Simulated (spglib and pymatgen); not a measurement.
Space group P-62m (No. 189); a = b = 7.1363 Å, c = 3.5973 Å, α = β = 90.00°, γ = 120.00°

```csv
atom,site,symmetry,x,y,z
Sc,3f,m2m,0.0000,0.3987,0.0000
Ni,1a,-62m,0.0000,0.0000,0.0000
Ni,2d,-6..,0.3333,0.6667,0.5000
Sn,3g,m2m,0.2679,0.2679,0.5000
```

Q: How many optical modes are there at Γ, of which symmetry, and which show in IR and Raman spectra?

A: Point group -6m2, 9 atoms in the primitive cell, 27 modes. Γ = 2A1' + 2A2' + 7E' + A1'' + 4A2'' + 2E''. Acoustic: E' + A2''. IR active: 6E' + 3A2''. Raman active: 2A1' + 6E' + 2E''. Silent: 2A2' + A1''. (Labels as in phonopy's character tables, standard setting.)

Structure: Materials Project mp-1078355, relaxed with DFT. Worked out with spglib and pymatgen to 0.01 Å.
